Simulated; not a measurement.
# Convergence study of the k-point mesh for CaSe (Fm-3m, 2 atoms in the cell)

```
CaSe
1.0
    0.00000     2.97480     2.97480
    2.97480     0.00000     2.97480
    2.97480     2.97480     0.00000
Ca Se
1 1
Cartesian
  0.00000   0.00000   0.00000
  2.97480   2.97480   2.97480
```

Level of theory: PBE (plane waves, PAW).

Base settings: basis.ecutwfc = 30.9 Ry; kpoints.mp_grid.grid = 7 7 7; hamiltonian.xc = pbe; hamiltonian.pseudopotentials = {kind: paw} (the program's default PAW files); scf.occupations.method = fermi_dirac; scf.occupations.width = 0.0037 Ry.

The second cell is the first with its lattice scaled by 0.98.

Only quantities that move along the ladder and can be compared are tabulated.

The count of work is k-points × plane waves × bands × iterations; it is no time. 

The starting cell has typed, rounded lattice constants, without a prior relaxation at this level. Its lattice was rescaled by up to half a per cent. The program's pressure includes its estimate of the finite-basis (Pulay) stress.

| kpoints.mp_grid.grid | free energy less the last step's (meV/atom) | energy of the compressed cell less the first (meV/atom) | pressure (GPa) | gap on the mesh (eV) | count of work / last |
|---|---|---|---|---|---|
| 2 2 2 | 341.80 | 49.98 | 3.28 | 1.886 | 0.012 |
| 3 3 3 | 42.60 | 22.78 | 0.71 | 2.354 | 0.014 |
| 4 4 4 | 7.78 | 18.60 | 0.32 | 2.064 | 0.028 |
| 5 5 5 | 1.74 | 17.68 | 0.24 | 2.188 | 0.035 |
| 6 6 6 | 0.43 | 17.43 | 0.22 | 2.073 | 0.056 |
| 7 7 7 | 0.12 | 17.36 | 0.21 | 2.134 | 0.070 |
| 8 8 8 | 0.03 | 17.34 | 0.21 | 2.074 | 0.10 |
| 9 9 9 | 0.01 | 17.33 | 0.21 | 2.110 | 0.12 |
| 10 10 10 | 0.00 | 17.33 | 0.21 | 2.074 | 0.16 |
| 11 11 11 | 0.00 | 17.33 | 0.21 | 2.098 | 0.20 |
| 12 12 12 | 0.00 | 17.33 | 0.21 | 2.074 | 0.25 |
| 14 14 14 | 0.00 | 17.33 | 0.21 | 2.074 | 0.36 |
| 15 15 15 | 0.00 | 17.33 | 0.21 | 2.087 | 0.42 |
| 17 17 17 | 0.00 | 17.33 | 0.21 | 2.084 | 0.58 |
| 19 19 19 | 0.00 | 17.33 | 0.21 | 2.082 | 0.77 |
| 21 21 21 | 0.00 | 17.33 | 0.21 | 2.080 | 1.0 |

Coarsest kpoints.mp_grid.grid that holds the free energy within 0.5 meV/atom of the last step, with all finer ones: 6 6 6, at 0.056 of the last step's count of work; the step before is off by 1.7 meV/atom.

Coarsest kpoints.mp_grid.grid that holds the energy of the compressed cell less the first within 1 meV/atom of the last step, with all finer ones: 5 5 5, at 0.035 of the last step's count of work; the step before is off by 1.3 meV/atom.

The energy difference between the two cells stays within 1 meV/atom of the last step's from 5 5 5 on, the total only from 6 6 6 on: much of the error is common to both cells and cancels.

The gap on the mesh jumps up and down from mesh to mesh; it is no smooth measure of convergence.

Keys are those of the program.
